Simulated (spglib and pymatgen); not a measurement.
Total pair distribution g(r) of the ideal crystal, all pairs weighted alike, broadened by a Gaussian of σ = 0.08 Å:

| r (Å) | g(r) |
|---|---|
| 2.0 | 0.00 |
| 2.1 | 0.15 |
| 2.2 | 1.66 |
| 2.3 | 3.81 |
| 2.4 | 1.84 |
| 2.5 | 0.20 |
| 2.6 | 0.20 |
| 2.7 | 1.10 |
| 2.8 | 1.50 |
| 2.9 | 0.57 |
| 3.0 | 1.04 |
| 3.1 | 2.59 |
| 3.2 | 2.72 |
| 3.3 | 1.47 |
| 3.4 | 0.23 |
| 3.5 | 0.07 |
| 3.6 | 0.50 |
| 3.7 | 0.99 |
| 3.8 | 0.94 |
| 3.9 | 1.57 |
| 4.0 | 1.21 |
| 4.1 | 0.21 |
| 4.2 | 0.06 |
| 4.3 | 0.50 |
| 4.4 | 1.28 |
| 4.5 | 1.87 |
| 4.6 | 1.83 |
| 4.7 | 0.69 |
| 4.8 | 0.47 |
| 4.9 | 0.25 |
| 5.0 | 0.80 |
| 5.1 | 1.73 |
| 5.2 | 0.83 |
| 5.3 | 0.20 |
| 5.4 | 0.63 |
| 5.5 | 1.13 |
| 5.6 | 0.90 |
| 5.7 | 0.57 |
| 5.8 | 1.79 |
| 5.9 | 2.46 |
| 6.0 | 1.33 |

**Question.** Which structure gives this pair distribution?
A. Ca(CoGe)2, I4/mmm (No. 139), a = b = 3.9406 Å, c = 10.2773 Å, α = β = γ = 90.00°
B. NdCoGe3, I4mm (No. 107), a = b = 4.2915 Å, c = 9.8177 Å, α = β = γ = 90.00°
C. Ca3GeN, Pm-3m (No. 221), a = b = c = 4.8042 Å, α = β = γ = 90.00°
D. Ce(CoGe)2, I4/mmm (No. 139), a = b = 4.1437 Å, c = 9.6250 Å, α = β = γ = 90.00°

**Answer.** A, Ca(CoGe)2, I4/mmm (No. 139), a = b = 3.9406 Å, c = 10.2773 Å, α = β = γ = 90.00°

Other candidates: Ca3GeN, DFT-relaxed, Materials Project mp-11822; NdCoGe3, DFT-relaxed, Materials Project mp-14625; Ce(CoGe)2, DFT-relaxed, Materials Project mp-20933.

The structure is the DFT-relaxed one (GGA, GGA+U or r2SCAN) of Materials Project entry mp-4259. By spglib and pymatgen, symprec 0.01 Å.
